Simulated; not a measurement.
Input and output of a self-consistent single point for BAs (R3m, 2 atoms in the cell) (unnamed code).

Method: PBE, PAW files (plane waves; the unnamed code).

```
BAs
1.0
    0.00000     2.38283     2.38283
    2.38283     0.00000     2.38283
    2.38283     2.38283     0.00000
B As
1 1
Cartesian
  0.02887   0.02887   0.02887
  1.19141   1.19141   1.19141
```

Reference input (self-consistent single point, DFT, PBE, plane waves, PAW files): basis.ecutwfc = 420 eV; kpoints.mp_grid.grid = 9 9 9; hamiltonian.xc = pbe; hamiltonian.pseudopotentials = {kind: paw} (the program's default PAW files); scf.occupations.method = fermi_dirac; scf.occupations.width = 0.02 eV. This run's input differs from it in these lines:

Input for the unnamed code:
```diff
@@ -10,3 +10,3 @@
 basis:
-  ecutwfc: 420.0 eV
+  ecutwfc: 335.0 eV
 kpoints:
```

Log, with long lists cut:

```
SCF iter   1: F=—  HF=-5012.697087 eV  |F-HF|=—  |Δ(HF+E_count)|=         —  Δρ=7.89e-2  dr2=2.18e0  ethr=3.10e-3  ⟨swp⟩=5.8  Hψ=6346  notcnv=0
all-band conjugate gradients solve this SCF's bands
preconditioner: auto → none
SCF iter   2: F=—  HF=-5012.081013 eV  |F-HF|=—  |Δ(HF+E_count)|=   6.16e-1  Δρ=2.59e-2  dr2=1.57e-1  ethr=3.10e-3  ⟨swp⟩=2.8  Hψ=2537  notcnv=0
   [... lines left out ...]
SCF iter   5: F=—  HF=-5012.049078 eV  |F-HF|=—  |Δ(HF+E_count)|=   7.44e-4  Δρ=1.04e-3  dr2=2.21e-4  ethr=2.60e-5  ⟨swp⟩=3.0  Hψ=2218  notcnv=0
SCF iter   6: F=—  HF=-5012.049091 eV  |F-HF|=—  |Δ(HF+E_count)|=   1.33e-5  Δρ=1.27e-4  dr2=3.21e-6  ethr=1.23e-6  ⟨swp⟩=2.8  Hψ=1898  notcnv=0
SCF iter   7: F=—  HF=-5012.049093 eV  |F-HF|=—  |Δ(HF+E_count)|=   1.89e-6  Δρ=7.62e-6  dr2=1.26e-8  ethr=5.56e-10  ⟨swp⟩=4.3  Hψ=5398  notcnv=0
SCF iter   8: F=-5012.049093 eV  HF=-5012.049093 eV  |F-HF|=5.18e-11  |Δ(HF+E_count)|=   1.99e-8  Δρ=5.07e-7  dr2=5.80e-11  ethr=7.00e-11  ⟨swp⟩=2.7  Hψ=3807  notcnv=0
SCF 1 converged in 8 iterations: F = -5012.049093 eV  dr2 = 5.80e-11
Free energy (F): -5012.049093 eV
Internal energy: -5012.049093 eV  (E = F + TS)
E sigma→0 (E₀):  -5012.049093 eV
Fermi energy:    11.513304 eV
--- Forces (eV/Å), atoms counted from 1 ---
  atom   1  B     -0.52608765    -0.52608765    -0.52608765
  atom   2  As     0.52608703     0.52608703     0.52608703
--- Stress (GPa, compression-positive) ---
        4.054593       1.437498       1.437498
        1.437498       4.054593       1.437498
        1.437498       1.437498       4.054593
  P = ⅓ Tr σ = 4.0546 GPa (40.546 kbar)
  The stress holds the Pulay correction. Without it, at fixed plane waves, as pw.x and ABINIT print it: P = 2.5224 GPa
```

The run converged in 8 iterations. Against the reference run the free energy rises by 15.4 meV/atom, the pressure moves little (3.98 to 4.05 GPa), the largest force stays at 0.911 eV/Å and the gap on the mesh hardly changes (0.999 to 0.995 eV).

The starting cell has typed, rounded lattice constants, without a prior relaxation at this level. Its lattice was rescaled by up to half a per cent. One atom was moved a little off its site on purpose. The unnamed code's pressure includes its estimate of the finite-basis (Pulay) stress. Without the estimate this run gives 2.52 GPa. The cutoff lies below the one recommended for these files.
